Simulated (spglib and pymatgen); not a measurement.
Space group P6₃/mmc (No. 194); a = b = 4.799 Å, c = 8.051 Å, α = β = 90.00°, γ = 120.00°

```
atom  site  symmetry       x       y       z
----  ----  --------  ------  ------  ------
Ti      4f       3m.  0.3333  0.6667  0.0624
Cr      6h       mm2  0.3455  0.1728  0.2500
Si      2a      -3m.  0.0000  0.0000  0.0000
```

Question: Decompose the zone-centre vibrations into irreducible representations and say which are IR or Raman active.

Answer: Point group 6/mmm, 12 atoms in the primitive cell, 36 modes. Γ = 2A1g + A2g + 2B1g + 2E1g + 3E2g + 3A2u + B1u + 3B2u + 4E1u + 3E2u. Acoustic: A2u + E1u. IR active: 2A2u + 3E1u. Raman active: 2A1g + 2E1g + 3E2g. Silent: A2g + 2B1g + B1u + 3B2u + 3E2u. (Labels as in phonopy's character tables, standard setting.)

Question: State what symmetry allows for the dielectric, piezoelectric and elastic tensors.

Answer: 
```
Quantity                                                                               Result
------------------------  -------------------------------------------------------------------
Point group                                                                             6/mmm
Centre of inversion                                                                       yes
Chiral (Sohncke) group                                                                     no
Spontaneous polarisation                                                            forbidden
Dielectric tensor                                       2 independent; non-zero ε11, ε22, ε33
Piezoelectric tensor                                                                 all zero
Elastic tensor            5 independent; non-zero C11, C12, C13, C22, C23, C33, C44, C55, C66
```

(Cartesian frame: a along x, b in the xy plane; Voigt indices.)

Structure: Materials Project mp-1217151, relaxed with DFT. (spglib and pymatgen; tolerance 0.01 Å.)
